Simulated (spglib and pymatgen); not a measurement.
Space group P6/mmm (No. 191); a = b = 4.8737 Å, c = 3.4385 Å, α = β = 90.00°, γ = 120.00°

| atom | site | symmetry | x | y | z |
|---|---|---|---|---|---|
| Ho | 1a | 6/mmm | 0.0000 | 0.0000 | 0.0000 |
| Hg | 2d | -6m2 | 0.3333 | 0.6667 | 0.5000 |

**Question.** List the strongest reflections for Fe Kα radiation (λ = 1.93735 Å).

**Answer.** Simulated powder pattern, Fe Kα, λ = 1.93735 Å (kinematic, ideal powder, no thermal factors, no anomalous dispersion; the 30 strongest lines at most, above 1 %, up to 2θ = 90°):

| 2θ (°) | d (Å) | I/Imax (%) | hkl |
|---|---|---|---|
| 26.54 | 4.221 | 1.6 | (1 0 -1 0) |
| 32.73 | 3.438 | 14 | (0001) |
| 42.61 | 2.666 | 100 | (1 0 -1 1) |
| 46.84 | 2.437 | 93 | (1 1 -2 0) |
| 58.32 | 1.988 | 18 | (1 1 -2 1) |
| 65.17 | 1.799 | 31 | (2 0 -2 1) |
| 68.59 | 1.719 | 11 | (0002) |
| 84.04 | 1.447 | 33 | (2 1 -3 1) |
| 87.02 | 1.407 | 18 | (3 0 -3 0) |
| 87.19 | 1.405 | 37 | (1 1 -2 2) |

Structure: Materials Project mp-11461, relaxed with DFT. (spglib and pymatgen; tolerance 0.01 Å.)
